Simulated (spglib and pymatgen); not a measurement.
This cell was written in a non-standard basis with a shifted origin.

```cif
data_As3CsZn4
_chemical_formula_sum 'As3 Cs1 Zn4'
_space_group_name_H-M_alt 'P 1'
_space_group_IT_number 1
_cell_length_a 11.45970
_cell_length_b 10.67217
_cell_length_c 12.19649
_cell_angle_alpha 28.953
_cell_angle_beta 20.017
_cell_angle_gamma 21.365
loop_
_space_group_symop_operation_xyz
  'x, y, z'
loop_
_atom_site_label
_atom_site_type_symbol
_atom_site_fract_x
_atom_site_fract_y
_atom_site_fract_z
_atom_site_occupancy
As1 As 0.75681 0.89102 0.34677 1
As2 As 0.75681 0.32888 0.34677 1
As3 As 0.75681 0.10995 0.84677 1
Cs1 Cs 0.75681 0.60995 0.84677 1
Zn1 Zn 0.25681 0.26373 0.34677 1
Zn2 Zn 0.25681 0.76373 0.84677 1
Zn3 Zn 0.25681 0.95617 0.34677 1
Zn4 Zn 0.25681 0.45617 0.84677 1
```

**Question.** Determine the space group and list the independent atoms.

**Answer.** Tetragonal, point group 4/mmm, Pearson symbol tP8; the primitive cell holds 8 atoms. Sites, in one of the equivalent choices of origin:

Space group P4/mmm (No. 123); a = b = 4.1749 Å, c = 10.6722 Å, α = β = γ = 90.00°

| atom | site | symmetry | x | y | z |
|---|---|---|---|---|---|
| Cs | 1b | 4/mmm | 0.0000 | 0.0000 | 0.5000 |
| Zn | 4i | 2mm. | 0.0000 | 0.5000 | 0.1538 |
| As | 2h | 4mm | 0.5000 | 0.5000 | 0.2811 |
| As | 1a | 4/mmm | 0.0000 | 0.0000 | 0.0000 |

The structure is the DFT-relaxed one (GGA, GGA+U or r2SCAN) of Materials Project entry mp-1084778. By spglib and pymatgen, symprec 0.01 Å.
